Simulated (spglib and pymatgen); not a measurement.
The cell below is in an arbitrary setting: basis, origin, orientation and order of atoms are not standard.

```yaml
crystal:
  lattice:
    - [0.00000, 4.63604, 0.00000]
    - [2.31802, -2.31802, -9.22082]
    - [-2.31802, 6.95406, -9.22082]
  atoms:
    - { symbol: La, position: [0.32852, 0.76537, 0.36455] }
    - { symbol: La, position: [0.82852, 0.26537, 0.86455] }
    - { symbol: La, position: [0.64817, 0.94572, 0.54490] }
    - { symbol: La, position: [0.00887, 0.58502, 0.18420] }
    - { symbol: Sb, position: [0.19172, 0.40217, 0.00135] }
    - { symbol: Sb, position: [0.46532, 0.12857, 0.72775] }
```

Q: Reduce this cell to its standard setting and name the space group.

A: Tetragonal, point group 4/mmm, Pearson symbol tI12; the primitive cell holds 6 atoms. Sites, in one of the equivalent choices of origin:

Space group I4/mmm (No. 139); a = b = 4.636 Å, c = 18.442 Å, α = β = γ = 90.00°

```tsv
atom	site	symmetry	x	y	z
La	4e	4mm	0.0000	0.0000	0.3196
La	4c	mmm.	0.0000	0.5000	0.0000
Sb	4e	4mm	0.0000	0.0000	0.1368
```

Coordinates from mp-759 of the Materials Project (computed, not measured). Analysis: spglib and pymatgen, 0.01 Å.
